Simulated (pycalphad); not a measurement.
# Effect of Ti content in Al-Ti

Computed with pycalphad from the COST 507 light-alloy database (1999), at 1 atm. The database dates from 1999; later assessments differ in places, in temperatures and in the compounds included. Amounts are mole fractions of atoms. Kinetics are ignored, which matters at the lower temperatures.

Question: One of these alloys has its liquidus at 1451 °C, its solidus at 1436 °C, and holds ALTI 1.00 at 427 °C. Which?
A) Al-93.24Ti (wt.%)
B) Al-77.85Ti (wt.%)
C) Al-58.52Ti (wt.%)

Answer: C, Al-58.52Ti (wt.%). The others: Al-77.85Ti (wt.%), liquidus 1682, solidus 1662; Al-93.24Ti (wt.%), liquidus 1705, solidus 1702

Database names, with the compositions (at.%) that they take in these runs: ALTI: Al 50-56 Ti 44-50.
